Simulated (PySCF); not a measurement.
Gas-phase reaction: 2 SnH2 + C2H6 + 2 C3H7 (i-propyl) ⇌ 2 Sn(CH3)4

Computed with PySCF (xtb for GFN2) and rigid-rotor harmonic-oscillator thermochemistry at 1 bar. † marks an energy on the PBE0/def2-TZVP geometry and frequencies; other levels use their own. MP2 freezes the core. Open shells (unrestricted): C3H7 (i-propyl) (multiplicity 2); the rest are closed-shell singlets. GFN2 has no spin-polarisation term. B3LYP is the form with VWN-RPA correlation. Sn: scalar-relativistic def2 core potential, no spin-orbit coupling. SnH2: computed as isolated molecules; such fragments, hydroxides, amides, oligomers or adducts are transient or little studied in the gas. MP2 isn't extrapolated to the basis-set limit.

```csv
level,"ΔH°(298 K), kJ"
B3LYP/def2-TZVP†,-479
GFN2-xTB,-3
HF/def2-TZVP†,___
M06-2X/def2-TZVP†,-613
MP2/def2-TZVPP†,-683
PBE0/def2-SVP†,-493
PBE0/def2-TZVP,___
r2SCAN/def2-TZVP†,___
LDA/def2-TZVP†,___
ωB97X-V/def2-TZVP†,-593
```

What belongs in the gaps?


- HF/def2-TZVP†, ΔH°(298 K), kJ: -367
- PBE0/def2-TZVP, ΔH°(298 K), kJ: -544
- r2SCAN/def2-TZVP†, ΔH°(298 K), kJ: -551
- LDA/def2-TZVP†, ΔH°(298 K), kJ: -638
